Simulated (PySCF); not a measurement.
Gas-phase reaction: ZrOCl₂ + 2 OH + 2 Cl = ZrCl₄.H₂O + 2 O

Computed with PySCF (xtb for GFN2) and rigid-rotor harmonic-oscillator thermochemistry at 1 bar. † marks an energy on the PBE0/def2-TZVP geometry and frequencies; other levels use their own. MP2 freezes the core. Open shells (unrestricted): OH (multiplicity 2), Cl (multiplicity 2), O (multiplicity 3); the rest are closed-shell singlets. GFN2 has no spin-polarisation term. Spin-orbit splitting is ignored; it lowers the true energy and changes the entropy of OH, Cl, O. Zr: scalar-relativistic def2 core potential, no spin-orbit coupling. Adducts (ZrCl₄.H₂O) have no counterpoise correction, and HF, PBE, BLYP, B3LYP and PBE0 lack dispersion. ZrOCl₂, ZrCl₄.H₂O: computed as isolated molecules; such fragments, hydroxides, amides, oligomers or adducts are transient or little studied in the gas. MP2 isn't extrapolated to the basis-set limit.

GFN2-xTB gives ΔH°(298 K) = -136 kJ.

**Question.** What do MP2/def2-TZVPP†, M06-2X/def2-TZVP†, r2SCAN/def2-TZVP† give?

**Answer.** MP2/def2-TZVPP†: -374 kJ; M06-2X/def2-TZVP†: -408 kJ; r2SCAN/def2-TZVP†: -376 kJ. For scale, ΔH°(298 K) is -136 kJ at this level, -396 kJ at ωB97M-V/def2-TZVP†, and runs from -471 to -136 kJ over the 17 levels computed († marks an energy on the PBE0/def2-TZVP geometry).
